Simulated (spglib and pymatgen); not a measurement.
```cif
data_Au2V6
_chemical_formula_sum 'V6 Au2'
_space_group_name_H-M_alt 'Pm-3n'
_space_group_IT_number 223
_space_group_name_Hall '-P 4n 2 3'
_cell_length_a 4.85319
_cell_length_b 4.85319
_cell_length_c 4.85319
_cell_angle_alpha 90.000
_cell_angle_beta 90.000
_cell_angle_gamma 90.000
loop_
_atom_site_label
_atom_site_type_symbol
_atom_site_symmetry_multiplicity
_atom_site_Wyckoff_symbol
_atom_site_fract_x
_atom_site_fract_y
_atom_site_fract_z
_atom_site_occupancy
V1 V 6 c 0.00000 0.50000 0.25000 1
Au1 Au 2 a 0.00000 0.00000 0.00000 1
```

Q: List the strongest reflections for Ag Kα radiation (λ = 0.560885 Å).

A: Simulated powder pattern, Ag Kα, λ = 0.560885 Å (kinematic, ideal powder, no thermal factors, no anomalous dispersion; the 30 strongest lines at most, above 1 %, up to 2θ = 30°):

| 2θ (°) | I/Imax (%) | hkl |
|---|---|---|
| 9.37 | 70 | (110) |
| 13.27 | 43 | (200) |
| 14.85 | 20 | (210) |
| 16.27 | 100 | (211) |
| 18.81 | 13 | (220) |
| 21.06 | 19 | (310) |
| 24.05 | 4.3 | (320) |
| 24.97 | 57 | (321) |
| 26.73 | 11 | (400) |
| 28.38 | 12 | (411)+(330) |
| 29.95 | 16 | (420) |

The structure is the DFT-relaxed one (GGA, GGA+U or r2SCAN) of Materials Project entry mp-839. Worked out with spglib and pymatgen to 0.01 Å.
